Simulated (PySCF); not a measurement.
Gas-phase reaction: 2 SiCl + H2O2 = 2 SiHCl + 2 O

Method: PySCF energies plus ideal-gas RRHO corrections (1 bar). † marks an energy on the PBE0/def2-TZVP geometry and frequencies; other levels use their own. CCSD(T) freezes the core. 6-31G* has spherical d functions here. Open shells (unrestricted): SiCl (multiplicity 2), O (multiplicity 3); the rest are closed-shell singlets. Spin-orbit splitting is ignored; it lowers the true energy and changes the entropy of SiCl, O. B3LYP is the form with VWN-RPA correlation. SiHCl: computed as isolated molecules; such fragments, hydroxides, amides, oligomers or adducts are transient or little studied in the gas. CCSD(T) isn't extrapolated to the basis-set limit.

| level | ΔH°(298 K), kJ |
|---|---|
| B3LYP/6-31G* | 426 |
| B3LYP/def2-TZVP† | ? |
| BLYP/def2-TZVP† | ? |
| CCSD(T)/def2-TZVPP† | 416 |
| PBE0/def2-SVP† | 452 |

Problem. Fill in the missing entries.

Solution. 
- B3LYP/def2-TZVP†, ΔH°(298 K), kJ: 444
- BLYP/def2-TZVP†, ΔH°(298 K), kJ: 489
